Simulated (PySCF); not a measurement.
Gas-phase reaction: 4 InI + O2 ⇌ 2 In2O + 2 I2

Method: PySCF energies plus ideal-gas RRHO corrections (1 bar). † marks an energy on the PBE0/def2-TZVP geometry and frequencies. CCSD(T) freezes the core. Open shells (unrestricted): O2 (multiplicity 3); the rest are closed-shell singlets. B3LYP is the form with VWN-RPA correlation. I, In: scalar-relativistic def2 core potential, no spin-orbit coupling. CCSD(T) isn't extrapolated to the basis-set limit; its ΔH°(298 K) is 59.7 kJ in def2-SVP and -12.6 kJ in def2-TZVPP. The harmonic model lacks anharmonicity and excited electronic states, which grow with temperature; levels with a mode under 35 cm⁻¹ are left out. Soft modes under 120 cm⁻¹ make the harmonic entropy rough for In2O.

ΔH° and ΔS° at 298 K: B3LYP/def2-TZVP† 20 kJ, -145 J/K; BLYP/def2-TZVP† -2 kJ, -145 J/K; CCSD(T)/def2-SVP† 60 kJ, -145 J/K.

### Question
With the heat capacities included, give log10 K (1 bar) at 500, 600, 1000, 1600, 1800 K from B3LYP/def2-TZVP†, BLYP/def2-TZVP†, CCSD(T)/def2-SVP†.

### Answer
```tsv
T (K)	B3LYP/def2-TZVP†	BLYP/def2-TZVP†	CCSD(T)/def2-SVP†
500	-9.6	-7.3	-13.7
600	-9.2	-7.3	-12.7
1000	-8.3	-7.1	-10.4
1600	-7.6	-6.9	-8.9
1800	-7.5	-6.9	-8.7
```
